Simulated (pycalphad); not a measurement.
All values are pycalphad results on the COST 507 light-alloy database (1999) (1 atm), not direct measurements. No gas phase is included, though pure Al would boil below 3050 K. The data set is of 1999 and partly superseded. Diffusion is slow at the low end, where real alloys seldom reach equilibrium.

Task: How does the equilibrium phase assembly of Ta-7.77Al (at.%) change on cooling from 3050 K to 500 K?

Result: 
| T (K) | phases above | phases below |
|---|---|---|
| 2453.0 | bcc + liquid | bcc |
| 1923.4 | bcc | bcc + SIGMA |
Changes were sought between steps of 75 K, so a narrower field can be missed. At the top of the range, 3050 K, the alloy is not yet fully liquid: it holds liquid + bcc.

Database names, with the compositions (at.%) that they take in these runs: SIGMA: Ta 73 Al 27.
